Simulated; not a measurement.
# The perfect armchair germanene nanoribbon (N = 4, F edges), part 3 of 4

Wanted: the relaxed geometry and the bands of the armchair germanene nanoribbon (N = 4, F edges).

DFT PBE, plane waves, PAW; relaxation of a wire's period (the session's first sound run).

So far, band gap (eV): step 3 (the wire at its relaxed period, PBE) 0.867; step 4 (another level of theory, level LDA, cutoff 420 eV, LDA PBE) 0.866; step 5 (levels at the same atoms, level PBEsol, cutoff 420 eV, PBEsol PBE) 0.864; step 6 (levels at the same atoms, level r2SCAN, cutoff 500 eV, r2SCAN PBE) 0.929.

## Step 8: With spin-orbit coupling

This step: DFT PBE, plane waves, fully relativistic PAW; bands of a perfect wire with spin-orbit coupling.

Spin-orbit coupling mixes the spins and splits bands that cross or touch without it, so it can open or close channels. Fully relativistic datasets take the place of the scalar ones. Against the first PBE run of this kind, the mesh along the wire has 8 points against 12.

File input.yaml:

```yaml
crystal:
  lattice:
    - [16.197, 0.0, 0.0]
    - [0.0, 7.67, 0.0]
    - [0.0, 0.0, 7.1087934421]
  atoms:
    - { symbol: Ge, position: [0.320634885, 0.580276649, 0.014152898] }
    - { symbol: Ge, position: [0.562154011, 0.541929256, 0.000556247] }
    - { symbol: Ge, position: [0.320634885, 0.419723351, 0.319180435] }
    - { symbol: Ge, position: [0.562154011, 0.458070744, 0.332777086] }
    - { symbol: F, position: [0.77175747, 0.560204335, 0.383161811] }
    - { symbol: F, position: [0.228254247, 0.439795665, 0.450171522] }
    - { symbol: Ge, position: [0.437857706, 0.541929256, 0.500556247] }
    - { symbol: Ge, position: [0.679376832, 0.580276649, 0.514152898] }
    - { symbol: Ge, position: [0.437857706, 0.458070744, 0.832777086] }
    - { symbol: Ge, position: [0.679376832, 0.419723351, 0.819180435] }
    - { symbol: F, position: [0.228254247, 0.560204335, 0.883161811] }
    - { symbol: F, position: [0.77175747, 0.439795665, 0.950171522] }
kpoints:
  mp_grid: { grid: [1, 1, 8] }
  band_path: { path: ["Γ", Z], npoints: 50 }
scf:
  occupations: { method: fermi_dirac, width: 0.05 }
hamiltonian:
  xc: pbe
  pseudopotentials: { kind: paw_fr }
magnetization:
  noncollinear: true
  spin_orbit: true
```

Run with:

```
> dft run input.yaml --threads 8 --pin off --max-ram 16384MiB --backend cpu --events-out ev --progress --plain --runs-dir out
```

Numbers of over 12 decimals in the logs are rounded to 6 here.

The log of the run:

```text
[...]
non-collinear run that drives no moment, with spin-orbit: no starting moment large enough to seed its density (crystal.atoms[].spin), no starting occupations that ask for one, no magnetisation constraint and no magnetic field, so the semilocal B_xc is pinned to zero
Crystal: 12 atoms, lattice volume = 883.132 Å³
Basis set: ecut = 420 eV, 17249 PW (Γ)
Bands: 168, of which v1, the nominal top of the filled ones, is band 140 counted from 1 (139 counted from 0)
Symmetry: 4 space group operations + 4 with time reversal
[...]
k-points: 5 of 8
Projection manifold: j_resolved (fully-relativistic pseudo-atomic orbitals)
[...]
SCF iter   1: F=—  HF=-37593.810966 eV  |F-HF|=—  |Δ(HF+E_count)|=         —  Δρ=3.79e-2  dr2=1.35e1  dr2_m=0.00e0 (ungated)  ethr=3.10e-3  |M|=0.00e0 ∫|m|=0.00e0 μB  |m|>n=0.0e0 m-floor=0.0e0 τ_xc=0.0e0  β_m=0.30  ⟨swp⟩=7.2  Hψ=1931  notcnv=0  defer=28
[...]
spin=Noncollinear: Resta preconditioning applied to the charge; magnetization (m_x, m_y, m_z) channels mix plain (no charge-response kernel on spin).
SCF iter   2: F=—  HF=-37590.401840 eV  |F-HF|=—  |Δ(HF+E_count)|=    3.41e0  Δρ=1.51e-2  dr2=2.04e0  dr2_m=0.00e0 (ungated)  ethr=3.10e-3  |M|=0.00e0 ∫|m|=0.00e0 μB  |m|>n=0.0e0 m-floor=0.0e0 τ_xc=0.0e0  β_m=0.36  ⟨swp⟩=3.0  Hψ=689  notcnv=0  defer=84
[...]
SCF iter  10: F=-37589.900338 eV  HF=-37589.900337 eV  |F-HF|=2.27e-8  |Δ(HF+E_count)|=   3.47e-7  Δρ=1.25e-6  dr2=1.42e-8  dr2_m=0.00e0 (ungated)  ethr=7.14e-11  |M|=0.00e0 ∫|m|=0.00e0 μB  |m|>n=0.0e0 m-floor=0.0e0 τ_xc=0.0e0  ⟨swp⟩=13.8  Hψ=1615  notcnv=0
SCF 1 converged in 10 iterations: F = -37589.900338 eV  dr2 = 1.42e-8
[...]
SCF converged after 10 iterations
Magnetization: |M| = 0.0000 μB,  M = (+0.0000, +0.0000, +0.0000) μB
Absolute magnetization: 0.0000 μB (∫|m|)
  site 0: m = (+0.0000, +0.0000, +0.0000) μB, |m| = 0.0000 μB  (R = 0.73 Å)
  site 1: m = (+0.0000, +0.0000, +0.0000) μB, |m| = 0.0000 μB  (R = 1.00 Å)
  site 2: m = (+0.0000, +0.0000, +0.0000) μB, |m| = 0.0000 μB  (R = 0.73 Å)
  site 3: m = (+0.0000, +0.0000, +0.0000) μB, |m| = 0.0000 μB  (R = 1.00 Å)
  site 4: m = (+0.0000, +0.0000, +0.0000) μB, |m| = 0.0000 μB  (R = 0.73 Å)
  site 5: m = (+0.0000, +0.0000, +0.0000) μB, |m| = 0.0000 μB  (R = 0.73 Å)
  site 6: m = (+0.0000, +0.0000, +0.0000) μB, |m| = 0.0000 μB  (R = 1.00 Å)
  site 7: m = (+0.0000, +0.0000, +0.0000) μB, |m| = 0.0000 μB  (R = 0.73 Å)
  site 8: m = (+0.0000, +0.0000, +0.0000) μB, |m| = 0.0000 μB  (R = 1.00 Å)
  site 9: m = (+0.0000, +0.0000, +0.0000) μB, |m| = 0.0000 μB  (R = 0.73 Å)
  site 10: m = (+0.0000, +0.0000, +0.0000) μB, |m| = 0.0000 μB  (R = 0.73 Å)
  site 11: m = (+0.0000, +0.0000, +0.0000) μB, |m| = 0.0000 μB  (R = 0.73 Å)
Free energy (F): -37589.900338 eV
[...]
Internal energy: -37589.900255 eV  (E = F + TS)
E sigma→0 (E₀):  -37589.900296 eV
Entropy (-TS):   -0.000083 eV (-0.007 meV/atom)
Fermi energy:    -2.192364 eV
[...]
--- Band table (eV; the first three rows and the last of 5) ---
  k-point 0: bands = [... 136 lower, -2.8222, -2.8222, -2.6631, -2.6631, -1.7706, -1.7706, -1.6955, -1.6955, ... 24 higher]
  k-point 1: bands = [... 136 lower, -2.9987, -2.9987, -2.6454, -2.6454, -1.6636, -1.6636, -1.5628, -1.5628, ... 24 higher]
  k-point 2: bands = [... 136 lower, -3.1493, -3.1493, -2.8166, -2.8166, -1.4972, -1.4972, -1.1642, -1.1642, ... 24 higher]
  k-point 4: bands = [... 136 lower, -3.3165, -3.3165, -3.3165, -3.3165, -1.1248, -1.1248, -1.1248, -1.1248, ... 24 higher]
```

Wall time 94 s (8 threads of AMD EPYC 9R45, shared host); peak memory 14 GiB; 12 min of CPU time.

Numbers from this step:

```yaml
band_gap: 0.8666 eV
```

Electronic bands along the path, in eV, zero at the Fermi level:

| point | band 137 | band 138 | band 139 | band 140 | band 141 | band 142 | band 143 | band 144 |
| --- | --- | --- | --- | --- | --- | --- | --- | --- |
| Γ | -0.63 | -0.63 | -0.47 | -0.47 | 0.42 | 0.42 | 0.50 | 0.50 |
| halfway | -0.96 | -0.96 | -0.62 | -0.62 | 0.70 | 0.70 | 1.03 | 1.03 |
| Z | -1.12 | -1.12 | -1.12 | -1.12 | 1.07 | 1.07 | 1.07 | 1.07 |

The gap is 0.867 eV, against 0.867 eV under PBE at the relaxed period, with no moment.

## Step 9: At a strained period, period over the relaxed period 1.1

This step: DFT PBE, plane waves, PAW; relaxation at a fixed period.

The period is set to 1.1 times the relaxed one and the atoms relax within it: strain changes bond lengths and angles, which shifts the bands against each other. Against the first PBE run of this kind, the mesh along the wire has 8 points against 12.

The cell differs from the one that the last finished run ended in (c 7.109 → 7.820 Å).

input.yaml, as its differences from that of step 8:

```diff
@@ -4,3 +4,3 @@
     - [0.0, 7.67, 0.0]
-    - [0.0, 0.0, 7.1087934421]
+    - [0.0, 0.0, 7.8196727863]
   atoms:
@@ -25,5 +25,6 @@
   xc: pbe
-  pseudopotentials: { kind: paw_fr }
-magnetization:
-  noncollinear: true
-  spin_orbit: true
+relax:
+  max_steps: 40
+  f_tol: 0.02
+output:
+  stress: true
```

The log of the run:

```text
Warning: output.stress: scf.convergence.dr2_threshold = 1e-7 eV (the SCF's general default) is looser than the 1.2e-9 eV advised for a printed stress (1e-10 eV for each atom of the cell: 12). What an SCF threshold leaves in a stress goes as its square root, and in the free energy as the threshold itself, and one threshold admits the most on a small cell: [figures from the program's tests cut] Every solve of this run  [...]
[...]
Crystal: 12 atoms, lattice volume = 971.446 Å³
Basis set: ecut = 420 eV, 18945 PW (Γ), exchange–correlation on 240×108×108 points (8 copies of the dense FFT grid, shifted against one another)
Bands: 84, of which v1, the nominal top of the filled ones, is band 70 counted from 1 (69 counted from 0)
Symmetry: 4 space group operations
[...]
k-points: 5 of 8
[...]
SCF iter   1: F=—  HF=-37588.454730 eV  |F-HF|=—  |Δ(HF+E_count)|=         —  Δρ=2.25e-3  dr2=1.65e-1  ethr=1.77e-3  ⟨swp⟩=6.2  Hψ=1570  notcnv=0  defer=4
[...]
SCF iter   7: F=-37588.431935 eV  HF=-37588.431932 eV  |F-HF|=3.22e-6  |Δ(HF+E_count)|=   2.34e-5  Δρ=9.79e-6  dr2=9.11e-7  ethr=5.92e-9  ⟨swp⟩=2.0  Hψ=1311  notcnv=0
SCF 1 converged in 7 iterations: F = -37588.431935 eV  dr2 = 9.11e-7
[...]
relax step   1: F+E_penalty+E_count = -37588.43193524 eV  Δ(F+E_penalty+E_count) = +0.000e0 eV  max|allowed force component| = 7.247e-1 eV/Å  Δτ_max = 0.0000 Å  (7 SCF iters, dr2 threshold 1.00e-5 eV, accepted)
[...]
SCF iter   6: F=-37588.666142 eV  HF=-37588.666128 eV  |F-HF|=1.37e-5  |Δ(HF+E_count)|=   8.72e-5  Δρ=4.87e-5  dr2=1.29e-5  ethr=2.34e-8  ⟨swp⟩=2.6  Hψ=1586  notcnv=0
SCF 2 converged in 6 iterations: F = -37588.666142 eV  dr2 = 1.29e-5
[...]
relax step   2: F+E_penalty+E_count = -37588.66614180 eV  Δ(F+E_penalty+E_count) = -2.342e-1 eV  max|allowed force component| = 5.824e-1 eV/Å  Δτ_max = 0.1942 Å  (6 SCF iters, dr2 threshold 3.28e-5 eV, accepted)
SCF iter   1: F=—  HF=-37588.770944 eV  |F-HF|=—  |Δ(HF+E_count)|=         —  Δρ=8.37e-3  dr2=2.73e-1  ethr=2.04e-3  ⟨swp⟩=4.0  Hψ=890  notcnv=0  defer=21
[...]
SCF iter   6: F=-37588.713511 eV  HF=-37588.713518 eV  |F-HF|=6.77e-6  |Δ(HF+E_count)|=   2.62e-5  Δρ=3.21e-5  dr2=1.33e-5  ethr=1.51e-8  ⟨swp⟩=5.0  Hψ=1331  notcnv=0
SCF 3 converged in 6 iterations: F = -37588.713511 eV  dr2 = 1.33e-5
relax step   3: F+E_penalty+E_count = -37588.71351143 eV  Δ(F+E_penalty+E_count) = -4.737e-2 eV  max|allowed force component| = 5.209e-1 eV/Å  Δτ_max = 0.1932 Å  (6 SCF iters, dr2 threshold 2.12e-5 eV, accepted)
[...]
relax step   4: F+E_penalty+E_count = -37588.72408988 eV  Δ(F+E_penalty+E_count) = -1.058e-2 eV  max|allowed force component| = 4.560e-1 eV/Å  Δτ_max = 0.0487 Å  (4 SCF iters, dr2 threshold 1.00e-4 eV, accepted)
[...]
relax step   5: F+E_penalty+E_count = -37588.73321642 eV  Δ(F+E_penalty+E_count) = -9.127e-3 eV  max|allowed force component| = 4.088e-1 eV/Å  Δτ_max = 0.0182 Å  (4 SCF iters, dr2 threshold 1.00e-4 eV, accepted)
[...]
relax step   6: F+E_penalty+E_count = -37588.75099472 eV  Δ(F+E_penalty+E_count) = -1.778e-2 eV  max|allowed force component| = 3.110e-2 eV/Å  Δτ_max = 0.0339 Å  (5 SCF iters, dr2 threshold 1.00e-4 eV, accepted)
[...]
relax step   7: F+E_penalty+E_count = -37588.75099935 eV  Δ(F+E_penalty+E_count) = -4.631e-6 eV  max|allowed force component| = 3.154e-2 eV/Å  Δτ_max = 0.0000 Å  (5 SCF iters, accepted)
SCF iter   1: F=—  HF=-37588.751835 eV  |F-HF|=—  |Δ(HF+E_count)|=         —  Δρ=7.50e-4  dr2=2.28e-3  ethr=4.42e-5  ⟨swp⟩=3.0  Hψ=751  notcnv=0  defer=30
[...]
SCF iter   7: F=-37588.751796 eV  HF=-37588.751796 eV  |F-HF|=1.69e-8  |Δ(HF+E_count)|=   1.18e-7  Δρ=1.04e-6  dr2=7.85e-9  ethr=7.14e-11  ⟨swp⟩=4.0  Hψ=1270  notcnv=0
SCF 8 converged in 7 iterations: F = -37588.751796 eV  dr2 = 7.85e-9
relax step   8: F+E_penalty+E_count = -37588.75179624 eV  Δ(F+E_penalty+E_count) = -7.969e-4 eV  max|allowed force component| = 1.738e-2 eV/Å  Δτ_max = 0.0234 Å  (7 SCF iters, accepted)
[...]
the band table was solved once a step of the walk had ended and its energy, with any forces and stress, was formed, with the checks that follow a solve (2099 applications of the Hamiltonian). They found nothing against the state; the energy, forces and stress were not computed again (output.eigenvalues in the input reference)
[...]
SCF converged after 7 iterations
Free energy (F): -37588.751796 eV
[...]
Internal energy: -37588.751383 eV  (E = F + TS)
E sigma→0 (E₀):  -37588.751589 eV
Entropy (-TS):   -0.000414 eV (-0.034 meV/atom)
Fermi energy:    -2.471188 eV
[...]
--- Forces (eV/Å), atoms counted from 1 ---
  atom   1  Ge     0.00288049    -0.00191045    -0.01571669
  atom   2  Ge    -0.01737541     0.00817846     0.01063296
  atom   3  Ge     0.00288049     0.00191045     0.01571669
  atom   4  Ge    -0.01737541    -0.00817846    -0.01063296
  atom   5  F      0.00994841     0.00495838    -0.00697108
  atom   6  F     -0.00994841    -0.00495838     0.00697108
  atom   7  Ge     0.01737541     0.00817846     0.01063296
  atom   8  Ge    -0.00288049    -0.00191045    -0.01571669
  atom   9  Ge     0.01737541    -0.00817846    -0.01063296
  atom  10  Ge    -0.00288049     0.00191045     0.01571669
  atom  11  F     -0.00994841     0.00495838    -0.00697108
  atom  12  F      0.00994841    -0.00495838     0.00697108
  max |Σ_I F_I| component: 5.20e-18 eV/Å
--- Stress (GPa, compression-positive) ---
        0.014190       0.000000       0.000000
        0.000000       0.215185       0.002626
        0.000000       0.002625      -1.180694
  P = ⅓ Tr σ = -0.3171 GPa (-3.171 kbar)
--- Band table (eV; the first three rows and the last of 5) ---
  k-point 0: bands = [... 66 lower, -3.5742, -3.2430, -3.2280, -2.8406, -2.1457, -2.0269, -1.8485, -0.9476, ... 10 higher]
  k-point 1: bands = [... 66 lower, -3.7677, -3.3656, -3.2448, -2.8367, -2.0249, -1.9741, -1.5471, -1.0072, ... 10 higher]
  k-point 2: bands = [... 66 lower, -3.9854, -3.6306, -3.2794, -3.0135, -1.8005, -1.6178, -1.1663, -1.0964, ... 10 higher]
  k-point 4: bands = [... 66 lower, -3.8518, -3.8518, -3.4425, -3.4425, -1.4310, -1.4310, -0.9322, -0.9322, ... 10 higher]
--- Relaxed structure (8 steps of the walk, 8 accepted, 0 SCFs on fresh bases) ---
  F+E_penalty+E_count = -37588.75179624 eV   max|allowed force component| = 1.738e-2 eV/Å
  atoms:
    - { symbol: Ge, position: [0.329788, 0.573096, 0.018581] }
    - { symbol: Ge, position: [0.559454, 0.540970, 0.00797927] }
    - { symbol: Ge, position: [0.329788, 0.426904, 0.314752] }
    - { symbol: Ge, position: [0.559454, 0.459030, 0.325354] }
    - { symbol: F, position: [0.768594, 0.535135, 0.426570] }
    - { symbol: F, position: [0.231418, 0.464865, 0.406763] }
    - { symbol: Ge, position: [0.440558, 0.540970, 0.507979] }
    - { symbol: Ge, position: [0.670223, 0.573096, 0.518581] }
    - { symbol: Ge, position: [0.440558, 0.459030, 0.825354] }
    - { symbol: Ge, position: [0.670223, 0.426904, 0.814752] }
    - { symbol: F, position: [0.231418, 0.535135, 0.926570] }
    - { symbol: F, position: [0.768594, 0.464865, 0.906763] }
```

Wall time 12 s (8 threads); peak memory 4.3 GiB.

Step by step:

| step | energy less that of the first step (eV) | largest force component (eV/Å) |
| --- | --- | --- |
| 1 | 0.0000 | 0.7247 |
| 2 | -0.2342 | 0.5824 |
| 3 | -0.2816 | 0.5209 |
| 4 | -0.2922 | 0.4560 |
| 5 | -0.3013 | 0.4088 |
| 6 | -0.3191 | 0.0311 |
| 7 | -0.3191 | 0.0315 |
| 8 | -0.3199 | 0.0174 |

Forces are held to the 4 operations that the run works with; a distortion that breaks them can't arise in this run.

The atoms that moved most (Å):

| atom | dx | dy | dz | length |
| --- | --- | --- | --- | --- |
| F12 | -0.051 | 0.192 | -0.339 | 0.393 |
| F6 | 0.051 | 0.192 | -0.339 | 0.393 |
| F5 | -0.051 | -0.192 | 0.339 | 0.393 |
| F11 | 0.051 | -0.192 | 0.339 | 0.393 |
| Ge1 | 0.148 | -0.055 | 0.035 | 0.162 |
| Ge3 | 0.148 | 0.055 | -0.035 | 0.162 |
| Ge8 | -0.148 | -0.055 | 0.035 | 0.162 |
| Ge10 | -0.148 | 0.055 | -0.035 | 0.162 |

The relaxed structure:

```cif
data_structure
_symmetry_space_group_name_H-M 'P 1'
_symmetry_Int_Tables_number 1
_cell_length_a 16.1970
_cell_length_b 7.6700
_cell_length_c 7.8197
_cell_angle_alpha 90.000
_cell_angle_beta 90.000
_cell_angle_gamma 90.000
_cell_volume 971.45
loop_
_atom_site_label
_atom_site_type_symbol
_atom_site_fract_x
_atom_site_fract_y
_atom_site_fract_z
_atom_site_occupancy
Ge1 Ge 0.32979 0.57310 0.01858 1
Ge2 Ge 0.55945 0.54097 0.00798 1
Ge3 Ge 0.32979 0.42690 0.31475 1
Ge4 Ge 0.55945 0.45903 0.32535 1
F5 F 0.76859 0.53513 0.42657 1
F6 F 0.23142 0.46487 0.40676 1
Ge7 Ge 0.44056 0.54097 0.50798 1
Ge8 Ge 0.67022 0.57310 0.51858 1
Ge9 Ge 0.44056 0.45903 0.82535 1
Ge10 Ge 0.67022 0.42690 0.81475 1
F11 F 0.23142 0.53513 0.92657 1
F12 F 0.76859 0.46487 0.90676 1
```

This step gave:

```yaml
energy_at_zero_smearing: -37588.7516 eV
band_gap: 0.6783 eV
```

The electronic bands at the labelled points (eV, zero at the Fermi level):

| point | band 67 | band 68 | band 69 | band 70 | band 71 | band 72 | band 73 | band 74 |
| --- | --- | --- | --- | --- | --- | --- | --- | --- |
| Γ | -1.10 | -0.77 | -0.76 | -0.37 | 0.33 | 0.44 | 0.62 | 1.52 |
| halfway | -1.51 | -1.16 | -0.81 | -0.54 | 0.67 | 0.85 | 1.30 | 1.37 |
| Z | -1.38 | -1.38 | -0.97 | -0.97 | 1.04 | 1.04 | 1.54 | 1.54 |

The gap is 0.678 eV, against 0.867 eV under PBE at the relaxed period.

(Part 3 of 4 ends here.)

[Logs are printed without paths, hosts, clocks, repeated set-up lines and the standing remarks that a program may print on its own settings, such as how far it seeks lower states.]

[Hosts, paths, dates, database ids (printed as entryN), source tags and the programs' standing remarks are cut or masked in the printed files.]
